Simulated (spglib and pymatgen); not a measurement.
**Cs$_{3}$Sb$_{2}$I$_{9}$ in P6₃/mmc**

Space group P6₃/mmc (No. 194); a = b = 8.479 Å, c = 21.344 Å, α = β = 90.00°, γ = 120.00°

```json
[
 {"atom": "Cs", "site": "4f", "symmetry": "3m.", "x": "0.6667", "y": "0.3333", "z": "0.0766"},
 {"atom": "Cs", "site": "2b", "symmetry": "-6m2", "x": "0.0000", "y": "0.0000", "z": "0.2500"},
 {"atom": "Sb", "site": "4f", "symmetry": "3m.", "x": "0.3333", "y": "0.6667", "z": "0.1566"},
 {"atom": "I", "site": "12k", "symmetry": ".m.", "x": "0.1670", "y": "0.3340", "z": "0.0830"},
 {"atom": "I", "site": "6h", "symmetry": "mm2", "x": "0.5036", "y": "0.0072", "z": "0.2500"}
]
```

### Question
Do the factor-group analysis of the Γ-point phonons.

### Answer
Point group 6/mmm, 28 atoms in the primitive cell, 84 modes. Γ = 5A1g + 2A2g + 6B1g + B2g + 6E1g + 8E2g + A1u + 6A2u + 2B1u + 5B2u + 8E1u + 6E2u. Acoustic: A2u + E1u. IR active: 5A2u + 7E1u. Raman active: 5A1g + 6E1g + 8E2g. Silent: 2A2g + 6B1g + B2g + A1u + 2B1u + 5B2u + 6E2u. (Labels as in phonopy's character tables, standard setting.)

Structure: Materials Project mp-23029, relaxed with DFT. Analysis: spglib and pymatgen, 0.01 Å.
